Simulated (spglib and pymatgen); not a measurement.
Given:

```xyz
36
Lattice="11.8009 0.0000 0.0000 -5.9004 10.2199 0.0000 0.0000 0.0000 3.6284" Properties=species:S:1:pos:R:3 pbc="T T T"
Lu     0.0000     6.8132     1.8142
Lu     5.9004     3.4066     1.8142
Lu     2.2080     0.0000     0.0000
Lu     4.7965     8.3077     0.0000
Lu    -1.1040     1.9121     0.0000
Co     0.1269     3.8519     1.8142
Co    -2.6281     8.1841     1.8142
Co     2.5012     8.4038     1.8142
Co     3.2724     2.0358     1.8142
Co     8.4016     1.8161     1.8142
Co     6.0273     6.3680     1.8142
Co     6.5271     0.0000     1.8142
Co     2.6369     4.5673     1.8142
Co    -3.2635     5.6526     1.8142
Co    -1.3689     4.9444     0.0000
Co    -0.9340     8.9332     0.0000
Co     2.3029     6.5622     0.0000
Co     4.9664     1.2867     0.0000
Co     8.2034     3.6577     0.0000
Co     4.5315     5.2755     0.0000
Co     8.4435     0.0000     0.0000
Co     1.6787     2.9075     0.0000
Co    -4.2218     7.3123     0.0000
Co     0.0000     0.0000     1.8142
P      4.3215     0.0000     1.8142
P      3.7397     6.4773     1.8142
P     -2.1607     3.7425     1.8142
P      0.8662     4.9178     0.0000
P     -2.0746     7.0108     0.0000
P      1.2084     8.5111     0.0000
P      3.8259     3.2090     0.0000
P      7.1088     1.7088     0.0000
P      6.7666     5.3021     0.0000
P      9.6944     0.0000     1.8142
P      1.0532     1.8242     1.8142
P     -4.8472     8.3956     1.8142
```

Task: Find the space group, the conventional cell and the occupied Wyckoff positions.

Result: Hexagonal, point group -6m2, Pearson symbol hP36; the primitive cell holds 36 atoms. Sites, in one of the equivalent choices of origin:

Space group P-62m (No. 189); a = 11.8009 Å, b = 11.8009 Å, c = 3.6284 Å, α = 90.00°, β = 90.00°, γ = 120.00°

| atom | site | symmetry | x | y | z |
|---|---|---|---|---|---|
| Lu | 2d | -6.. | 0.3333 | 0.6667 | 0.5000 |
| Lu | 3f | m2m | 0.0000 | 0.1871 | 0.0000 |
| Co | 6k | m.. | 0.1992 | 0.3769 | 0.5000 |
| Co | 3g | m2m | 0.4469 | 0.4469 | 0.5000 |
| Co | 6j | m.. | 0.1259 | 0.4838 | 0.0000 |
| Co | 3f | m2m | 0.2845 | 0.2845 | 0.0000 |
| Co | 1b | -62m | 0.0000 | 0.0000 | 0.5000 |
| P | 3g | m2m | 0.6338 | 0.6338 | 0.5000 |
| P | 6j | m.. | 0.3140 | 0.4812 | 0.0000 |
| P | 3g | m2m | 0.1785 | 0.1785 | 0.5000 |

Structure: Materials Project mp-1222910, relaxed with DFT. Worked out with spglib and pymatgen to 0.01 Å.
